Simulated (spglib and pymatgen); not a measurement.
Simulated powder pattern, Cu Kα1, λ = 1.54056 Å (kinematic, ideal powder, no thermal factors, no anomalous dispersion; the 14 strongest lines at most, above 1 %, up to 2θ = 90°):

| 2θ (°) | I/Imax (%) |
|---|---|
| 21.65 | 45 |
| 26.62 | 95 |
| 27.88 | 50 |
| 31.31 | 86 |
| 31.32 | 45 |
| 34.57 | 38 |
| 34.90 | 26 |
| 38.93 | 53 |
| 41.55 | 100 |
| 41.56 | 51 |
| 44.43 | 34 |
| 47.50 | 29 |
| 50.52 | 24 |
| 58.01 | 24 |

Task: To which candidate does the pattern belong?
A. TmMnB4, Pbam (No. 55), a = 5.8971 Å, b = 11.4143 Å, c = 3.3460 Å, α = β = γ = 90.00°
B. Tm3Ni13B2, P6/mmm (No. 191), a = b = 4.9202 Å, c = 10.9328 Å, α = β = 90.00°, γ = 120.00°
C. TmMnGe, Pnma (No. 62), a = 6.9589 Å, b = 4.0510 Å, c = 7.8811 Å, α = β = γ = 90.00°
D. TmMnO3, P6₃cm (No. 185), a = b = 6.0532 Å, c = 11.3509 Å, α = β = 90.00°, γ = 120.00°

Result: A, TmMnB4, Pbam (No. 55), a = 5.8971 Å, b = 11.4143 Å, c = 3.3460 Å, α = β = γ = 90.00°

Other candidates: Tm3Ni13B2, DFT-relaxed, Materials Project mp-1188278; TmMnO3, DFT-relaxed, Materials Project mp-554211; TmMnGe, DFT-relaxed, Materials Project mp-20114.

Coordinates from mp-1207706 of the Materials Project (computed, not measured). Worked out with spglib and pymatgen to 0.01 Å.
